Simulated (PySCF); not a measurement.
C5H6O2, SMILES C=CO[C@@H]1C=CO1.

Coordinates come from a ωB97X-D3(BJ)/def2-SVP optimisation. The structure was generated by enumeration; whether it is a known compound was not checked. Other conformers were not sampled.

Level of theory: PySCF with TDA-PBE/def2-SVPD.

Vertical excitations. Gas-phase values at a fixed geometry.

Q: Estimate the UV-visible absorptions. (Estimate from the structure and the level; the computed values follow.)

A: 
```tsv
state	energy (eV)	λ (nm)	f	main pairs
S1	4.96	250	0.002	HOMO−1→LUMO 98 %
S2	5.03	246	0.002	HOMO→LUMO+1 98 %
S3	5.88	211	0.026	HOMO→LUMO 48 %, HOMO→LUMO+2 41 %
S4	6.18	201	0.038	HOMO→LUMO+2 48 %, HOMO→LUMO+3 28 %, HOMO→LUMO 17 %
S5	6.35	195	0.015	HOMO→LUMO+3 65 %, HOMO→LUMO 13 %
S6	6.38	194	0.041	HOMO−1→LUMO+2 86 %
S7	6.51	191	0.015	HOMO→LUMO+4 82 %
S8	6.58	188	0.022	HOMO→LUMO+5 73 %, HOMO−1→LUMO+3 21 %
S9	6.60	188	0.021	HOMO−1→LUMO+3 61 %, HOMO→LUMO+5 19 %
S10	6.69	185	0.051	HOMO−1→LUMO+4 65 %, HOMO−1→LUMO+1 15 %, HOMO−1→LUMO+3 11 %
T1	3.85	322	0	HOMO→LUMO 98 %
T2	4.43	280	0	HOMO−1→LUMO+1 97 %
T3	4.90	253	0	HOMO−1→LUMO 99 %
T4	4.99	249	0	HOMO→LUMO+1 100 %
```
Triplets are in the Tamm–Dancoff approximation.
